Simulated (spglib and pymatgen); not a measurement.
Simulated powder pattern, Fe Kα, λ = 1.93735 Å (kinematic, ideal powder, no thermal factors, no anomalous dispersion; the 14 strongest lines at most, above 1 %, up to 2θ = 90°):

```
2θ (°)  I/Imax (%)
------  ----------
35.47           18
35.96           16
37.16           50
38.68           23
41.78           51
42.41          100
42.84           49
44.49          9.9
45.29           20
47.81           23
50.79          9.5
57.02           29
65.50           11
73.14           22
```

Q: Pick the candidate that matches the pattern.
A) Er7(AgTe)2, Imm2 (No. 44), a = 4.0589 Å, b = 15.3517 Å, c = 9.6171 Å, α = β = γ = 90.00°
B) InAgTe2, I-42d (No. 122), a = b = 6.5063 Å, c = 12.8684 Å, α = β = γ = 90.00°
C) ErTeAs, Pnma (No. 62), a = 7.4752 Å, b = 4.0355 Å, c = 9.8489 Å, α = β = γ = 90.00°
D) KErTe2, R-3m, hexagonal axes (No. 166), a = b = 4.4546 Å, c = 24.4807 Å, α = β = 90.00°, γ = 120.00°

A: A, Er7(AgTe)2, Imm2 (No. 44), a = 4.0589 Å, b = 15.3517 Å, c = 9.6171 Å, α = β = γ = 90.00°

Other candidates: KErTe2, DFT-relaxed, Materials Project mp-9263; InAgTe2, DFT-relaxed, Materials Project mp-22386; ErTeAs, DFT-relaxed, Materials Project mp-1212634.

Coordinates from mp-1213175 of the Materials Project (computed, not measured). By spglib and pymatgen, symprec 0.01 Å.
